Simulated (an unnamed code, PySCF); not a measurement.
A series of B-O bond dissociation energy values:

A. COB(N)N -> N[B]N + C[O]
B. COBOC [dimethoxyborane] → [BH]OC + C[O]
C. COB(F)F [difluoro(methoxy)borane] → F[B]F + C[O]
D. OB(Br)Br [dibromoborinic acid] -> Br[B]Br + [OH] (HO)
E. C[SiH2]B(O)O -> C[SiH2][B]O + [OH] (HO)

Quantity: bond dissociation energy (enthalpy at 298 K, with B3LYP-D3(BJ) rigid-rotor harmonic-oscillator terms), kJ/mol. Each molecule is optimised on its own at B3LYP-D3(BJ)/def2-TZVP (unnamed code), one conformer each, not searched for the lowest. Frequencies are from the unnamed code or PySCF. Cores are frozen in the correlated levels unless marked. Open shells are spin-unrestricted. No spin-orbit coupling. The frozen core is the preceding noble-gas configuration, with the filled d and f shells of earlier blocks. No relativistic terms. Basis-set limits of correlation are two-point, X^-3; Hartree-Fock from the larger set. The bracket is a focal-point correction in the basis named.

Q: Rank them by bond dissociation energy at RI-MP2/CBS(cc-pV(T+d)Z,cc-pV(Q+d)Z)+[CCSD(T)-MP2]/cc-pV(T+d)Z (unnamed code), lowest first.

A: A (554.6 kJ/mol), B (580.8 kJ/mol), C (587.5 kJ/mol), E (608.4 kJ/mol), D (614.9 kJ/mol)
